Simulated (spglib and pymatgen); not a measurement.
Space group Amm2 (No. 38); a = 7.803 Å, b = 4.828 Å, c = 8.493 Å, α = 90.00°, β = 90.00°, γ = 90.00°

```csv
atom,site,symmetry,x,y,z
Nb,4c,.m.,0.1924,0.0000,0.6668
Nb,4c,.m.,0.3147,0.0000,0.3342
Cr,4c,.m.,0.2591,0.0000,0.0009
Cr,4d,m..,0.0000,0.2441,0.4142
Fe,2a,mm2,0.0000,0.0000,0.1708
Fe,4e,m..,0.5000,0.2564,0.0847
Fe,2b,mm2,0.5000,0.5000,0.3275
```

### Question
Generate every atomic position in the conventional cell.

### Answer
24 atoms, in fractional coordinates:

```tsv
atom	x	y	z
Nb	0.1924	0.0000	0.6668
Nb	0.1924	0.5000	0.1668
Nb	0.8076	0.0000	0.6668
Nb	0.8076	0.5000	0.1668
Nb	0.3147	0.0000	0.3342
Nb	0.3147	0.5000	0.8342
Nb	0.6853	0.0000	0.3342
Nb	0.6853	0.5000	0.8342
Cr	0.2591	0.0000	0.0009
Cr	0.2591	0.5000	0.5009
Cr	0.7409	0.0000	0.0009
Cr	0.7409	0.5000	0.5009
Cr	0.0000	0.2441	0.4142
Cr	0.0000	0.2559	0.9142
Cr	0.0000	0.7441	0.9142
Cr	0.0000	0.7559	0.4142
Fe	0.0000	0.0000	0.1708
Fe	0.0000	0.5000	0.6708
Fe	0.5000	0.2436	0.5847
Fe	0.5000	0.2564	0.0847
Fe	0.5000	0.7436	0.0847
Fe	0.5000	0.7564	0.5847
Fe	0.5000	0.0000	0.8275
Fe	0.5000	0.5000	0.3275
```

The structure is the DFT-relaxed one (GGA, GGA+U or r2SCAN) of Materials Project entry mp-1220546. Worked out with spglib and pymatgen to 0.01 Å.
